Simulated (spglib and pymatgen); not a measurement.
# H4NF in R3c

Space group R3c, hexagonal axes (No. 161); a = b = 8.429 Å, c = 16.063 Å, α = β = 90.00°, γ = 120.00°

```json
[
 {"atom": "H", "site": "6a", "symmetry": "3.", "x": "0.0000", "y": "0.0000", "z": "0.3061"},
 {"atom": "H", "site": "18b", "symmetry": "1", "x": "0.1282", "y": "0.0927", "z": "0.2176"},
 {"atom": "H", "site": "18b", "symmetry": "1", "x": "0.1320", "y": "0.3573", "z": "0.0155"},
 {"atom": "H", "site": "18b", "symmetry": "1", "x": "0.3802", "y": "0.0576", "z": "0.1623"},
 {"atom": "H", "site": "18b", "symmetry": "1", "x": "0.0374", "y": "0.1855", "z": "0.4729"},
 {"atom": "H", "site": "18b", "symmetry": "1", "x": "0.2271", "y": "0.2521", "z": "0.0729"},
 {"atom": "N", "site": "6a", "symmetry": "3.", "x": "0.0000", "y": "0.0000", "z": "0.2418"},
 {"atom": "N", "site": "18b", "symmetry": "1", "x": "0.2120", "y": "0.2954", "z": "0.0140"},
 {"atom": "F", "site": "6a", "symmetry": "3.", "x": "0.0000", "y": "0.0000", "z": "0.4183"},
 {"atom": "F", "site": "18b", "symmetry": "1", "x": "0.3084", "y": "0.2160", "z": "0.1597"}
]
```

### Question
Do the factor-group analysis of the Γ-point phonons.

### Answer
Point group 3m, 48 atoms in the primitive cell, 144 modes. Γ = 24A1 + 24A2 + 48E. Acoustic: A1 + E. IR active: 23A1 + 47E. Raman active: 23A1 + 47E. Silent: 24A2. (Labels as in phonopy's character tables, standard setting.)

The structure is the DFT-relaxed one (GGA, GGA+U or r2SCAN) of Materials Project entry mp-730190. (spglib and pymatgen; tolerance 0.01 Å.)
